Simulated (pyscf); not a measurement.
Optimised with ωB97X-D3(BJ)/def2-SVP in PySCF.

•H₂Ge–GeH₃ (SMILES [GeH2][GeH3]) + CH₄ (SMILES C) → H₃Ge–GeH₃ (SMILES [GeH3][GeH3]) + CH₃• (SMILES [CH3])
Surface: doublet. Broken: C–H. Formed: Ge–H. Give ΔE‡ and ΔE from ωB97M-D3(BJ)/def2-TZVP, relative to the separated reactants.

ΔE‡ = 126.6 kJ/mol, ΔE = +109.0 kJ/mol. Zero-point energy shifts the barrier by -13.8 kJ/mol. It is a hydrogen abstraction, with an imaginary mode of 537i cm⁻¹. One saddle was located; it need not be the lowest between these sides. The angle at the transferred H is 179°. Elements up to Kr have no core potential and no relativistic terms here.
